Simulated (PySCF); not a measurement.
Isomers of CH5BSi. All species are isolated molecules in the gas phase. One relaxed conformer stands for each flexible species; it need not be the lowest. Strings in code marks are SMILES.

Method: B3LYP-D3(BJ)/def2-TZVP run with PySCF. B3LYP has the VWN-RPA correlation part, as in Gaussian. 

```
species        LUMO (eV)  HOMO (eV)  dipole moment (D)
-------------  ---------  ---------  -----------------
`C[SiH]=B`         -2.76      -5.29                [?]
`BC=[SiH2]`        -2.52      -7.20                  –
`B1C[SiH2]1`       -1.62      -6.74               0.92
`C=[SiH]B`           [?]      -6.64                  –
`CB=[SiH2]`          [?]      -5.44               2.51
`B(=C)[SiH3]`      -2.13        [?]               0.41
```

Task: Fill in the missing entries.

Result: 
- `C[SiH]=B`, dipole moment (D): 1.16
- `C=[SiH]B`, LUMO (eV): -3.13
- `CB=[SiH2]`, LUMO (eV): -2.34
- `B(=C)[SiH3]`, HOMO (eV): -6.53
